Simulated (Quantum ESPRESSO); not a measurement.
## Electric field gradients in Ba2CaSeO6

```xyz
10
Lattice="0.0000 4.1562 4.1562 4.1562 0.0000 4.1562 4.1562 4.1562 0.0000" Properties=species:S:1:pos:R:3 pbc="T T T"
Ba     2.0781     2.0781     2.0781
Ba     6.2343     6.2343     6.2343
Ca     0.0000     0.0000     0.0000
Se     4.1562     4.1562     4.1562
O      2.3088     4.1562     4.1562
O      6.0037     4.1562     4.1562
O      4.1562     2.3088     4.1562
O      4.1562     6.0037     4.1562
O      4.1562     4.1562     2.3088
O      4.1562     4.1562     6.0037
```
The cell comes from the Materials Project (a computed structure). It is Ba2CaSeO6 in Fm-3m; whether this form has been observed was not checked. Stability against distortions was not tested. Forces on the atoms reach 0.22 eV/Å at this level.

Principal values are ordered |Vxx| ≤ |Vyy| ≤ |Vzz|, η = (Vxx − Vyy)/Vzz, and C_Q = eQVzz/h is given by its size. Cores are frozen. Against all-electron runs on small test molecules, this scheme's |Vzz| missed by −2 to +6 % on O.

Quadrupole moments taken as inputs (sizes, barn, from the tables of PySCF and pymatgen): ¹³⁷Ba 0.245, ⁴³Ca 0.0408, ¹⁷O 0.0256.

What do the calculations give at each independent site (field gradients by PBE PAW (JTH datasets; density from pw.x of a modified build of Quantum ESPRESSO, gradients reconstructed from it by a script), 22.5 Ha, k-mesh 5×5×5 through Γ)?


| site | site symmetry | Vzz (a.u.) | η_Q | ∣C_Q∣ (MHz) |
|---|---|---|---|---|
| Ba (atoms 1, 2) | -43m | 0 | – | 0 (¹³⁷Ba) |
| Ca (atom 3) | m-3m | 0 | – | 0 (⁴³Ca) |
| Se (atom 4) | m-3m | 0 | – | – |
| O (atoms 5, 6, 7, 8, 9, 10) | 4mm | 1.537 | 0.00 | 9.25 (¹⁷O) |
